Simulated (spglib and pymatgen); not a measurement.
This cell was written in a non-standard basis with a shifted origin.

```yaml
crystal:
  lattice:
    - [5.48272, 0.00000, -7.88341]
    - [5.50882, 5.66735, 0.00000]
    - [0.02610, 0.00000, 7.88341]
  atoms:
    - { symbol: Ca, position: [0.09749, 0.38479, 0.39219] }
    - { symbol: Ca, position: [0.20183, 0.78045, 0.99653] }
    - { symbol: Ca, position: [0.12093, 0.88479, 0.41527] }
    - { symbol: Ca, position: [0.22527, 0.28045, 0.01961] }
    - { symbol: O, position: [0.56626, 0.63635, 0.65885] }
    - { symbol: O, position: [0.14303, 0.54280, 0.13741] }
    - { symbol: O, position: [0.53804, 0.86268, 0.34024] }
    - { symbol: O, position: [0.56339, 0.62244, 0.05777] }
    - { symbol: O, position: [0.72460, 0.36268, 0.51144] }
    - { symbol: O, position: [0.17973, 0.12244, 0.27439] }
    - { symbol: O, position: [0.75937, 0.04280, 0.35403] }
    - { symbol: O, position: [0.75650, 0.02889, 0.75295] }
    - { symbol: O, position: [0.59816, 0.30256, 0.90036] }
    - { symbol: O, position: [0.14904, 0.13635, 0.64549] }
    - { symbol: O, position: [0.17372, 0.52889, 0.76631] }
    - { symbol: O, position: [0.78472, 0.80256, 0.07156] }
    - { symbol: Os, position: [0.66138, 0.83262, 0.70590] }
    - { symbol: Os, position: [0.66138, 0.33262, 0.20590] }
    - { symbol: Sc, position: [0.66138, 0.33262, 0.70590] }
    - { symbol: Sc, position: [0.66138, 0.83262, 0.20590] }
```

Task: Determine the space group and list the independent atoms.

Result: Monoclinic, point group 2/m, Pearson symbol mP20; the primitive cell holds 20 atoms. Sites, in one of the equivalent choices of origin:

Space group P2₁/c (No. 14); a = 5.509 Å, b = 5.667 Å, c = 9.603 Å, α = γ = 90.00°, β = 124.82°

```tsv
atom	site	symmetry	x	y	z
Ca	4e	1	0.2385	0.9478	0.2502
Sc	2b	-1	0.5000	0.5000	0.5000
Os	2c	-1	0.0000	0.0000	0.5000
O	4e	1	0.6644	0.0301	0.2577
O	4e	1	0.2433	0.1963	0.4519
O	4e	1	0.8583	0.2102	0.0501
```

The structure is the DFT-relaxed one (GGA, GGA+U or r2SCAN) of Materials Project entry mp-1105395. Analysis: spglib and pymatgen, 0.01 Å.
